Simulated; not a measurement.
Si (diamond structure), cell Si64, with the crystal as the starting point [in the run: it stayed crystalline; mean temperature 301 K (target 300 K); density 2.25 g/cm³, volume +3 % from the start crystal's; Γ point only, which a denser mesh shifts by -0.7 GPa in pressure and 0.02 eV/Å in forces]. 

Problem. Sketch as numbers the mass-weighted velocity spectrum (vibrational or phonon density of states, unit area over THz) that the program with PBE gives.

Solution. 
| f (THz) | total |
|---|---|
| 0.3 | 0.000 |
| 1.0 | 0.000 |
| 1.7 | 0.000 |
| 2.4 | 0.002 |
| 3.1 | 0.049 |
| 3.8 | 0.21 |
| 4.5 | 0.031 |
| 5.2 | 0.002 |
| 5.9 | 0.12 |
| 6.6 | 0.084 |
| 7.3 | 0.016 |
| 8.1 | 0.095 |
| 8.8 | 0.022 |
| 9.5 | 0.005 |
| 10.2 | 0.061 |
| 10.9 | 0.023 |
| 11.6 | 0.097 |
| 12.3 | 0.12 |
| 13.0 | 0.14 |
| 13.7 | 0.24 |
| 14.4 | 0.081 |
| 15.1 | 0.017 |
| 15.8 | 0.001 |
| 16.6 | 0.001 |
| 17.3 | 0.000 |
Each row is the mean over a bin 0.7 THz wide; the run resolves 0.5 THz. So small a cell holds few wavevectors, so the spectrum is spikier than the bulk's.
